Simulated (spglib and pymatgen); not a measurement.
```yaml
crystal:
  lattice:
    - [6.72888, 0.00000, 0.00000]
    - [-3.36444, 5.82738, 0.00000]
    - [0.00000, 0.00000, 3.93786]
  atoms:
    - { symbol: Sc, position: [0.00000, 0.57662, 0.00000] }
    - { symbol: Sc, position: [0.57662, 0.00000, 0.00000] }
    - { symbol: Sc, position: [0.42338, 0.42338, 0.00000] }
    - { symbol: Ge, position: [0.33333, 0.66667, 0.50000] }
    - { symbol: Ge, position: [0.66667, 0.33333, 0.50000] }
    - { symbol: Ge, position: [0.00000, 0.00000, 0.00000] }
    - { symbol: Pd, position: [0.00000, 0.24877, 0.50000] }
    - { symbol: Pd, position: [0.24877, 0.00000, 0.50000] }
    - { symbol: Pd, position: [0.75123, 0.75123, 0.50000] }
```

**Question.** Compute the reciprocal basis b1, b2, b3 (a_i·b_j = 2π δ_ij).

**Answer.** rows in 1/Å:
```
0.9338  0.5391  0.0000
0.0000  1.0782  0.0000
0.0000  0.0000  1.5956
```

Zone volume 1.606 Å⁻³.

**Question.** How many irreducible k-points remain of a Γ-centred 4×4×6 mesh, with time reversal?

**Answer.** 16 of 96.

**Question.** Give a standard band path and its points in this reciprocal basis.

**Answer.** This is not unique; one that fits is the path of Hinuma et al. (seekpath, lattice type hP2): Γ–M, M–K, K–Γ, Γ–A, A–L, L–H, H–A, L–M, H–K.

```csv
point,k1,k2,k3
Γ,0.0000,0.0000,0.0000
M,0.5000,0.0000,0.0000
K,0.3333,0.3333,0.0000
A,0.0000,0.0000,0.5000
L,0.5000,0.0000,0.5000
H,0.3333,0.3333,0.5000
```

Coordinates from mp-1078402 of the Materials Project (computed, not measured). Analysis: spglib and pymatgen, 0.01 Å.
